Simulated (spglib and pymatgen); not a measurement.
# K$_{2}$PtBr$_{6}$ structure problem

A powder of K₂PtBr₆ is cubic.

Simulated powder pattern, Cu Kα, λ = 1.54184 Å (kinematic, ideal powder, no thermal factors, no anomalous dispersion; the 18 strongest lines at most, above 1 %, up to 2θ = 90°):

```tsv
2θ (°)	I/Imax (%)
14.80	90
17.10	73
24.28	11
28.55	38
29.85	49
34.61	100
37.82	11
38.84	38
45.46	25
49.75	69
52.19	22
52.99	20
59.10	17
62.02	23
64.15	14
73.00	11
75.64	11
83.37	30
```

Problem. Assign Miller indices and find the cell.

Solution. With 1/d² = (h² + k² + l²)/a², the values of sin²θ stand in the ratios 3 : 4 : 8 : 11 : 12 : 16 : 19 : 20 : 27 : 32 : 35 : 36 : 44 : 48 : 51 : 64 : 68 : 80. Centring F, a = b = c = 10.368 Å, α = β = γ = 90.00°. Lines: 14.80° (111), 17.10° (200), 24.28° (220), 28.55° (311), 29.85° (222), 34.61° (400), 37.82° (331), 38.84° (420), 45.46° (511)+(333), 49.75° (440), 52.19° (531), 52.99° (442)+(600), 59.10° (622), 62.02° (444), 64.15° (551)+(711), 73.00° (800), 75.64° (644)+(820), 83.37° (840). The structure behind the pattern has space group Fm-3m (No. 225); the lines alone need not fix it.

Structure: Materials Project mp-27691, relaxed with DFT. By spglib and pymatgen, symprec 0.01 Å.
